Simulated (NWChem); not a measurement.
Isomers of C4H7N, each optimised at PBE0/def2-SVP with NWChem, gas phase unless a solvent is named. Flexible species stand in one conformer each, which need not be the lowest. 

A: C#C[C@H](N)C
B: C=C=CNC
C: C(CC#C)N
D: C(C=C=C)N

**Question.** Rank them by SMD solvation free energy in water, PBE0/def2-SVP (kcal/mol), lowest first.

**Answer.** A (-4.5), C (-4.2), D (-3.5), B (-2.3)
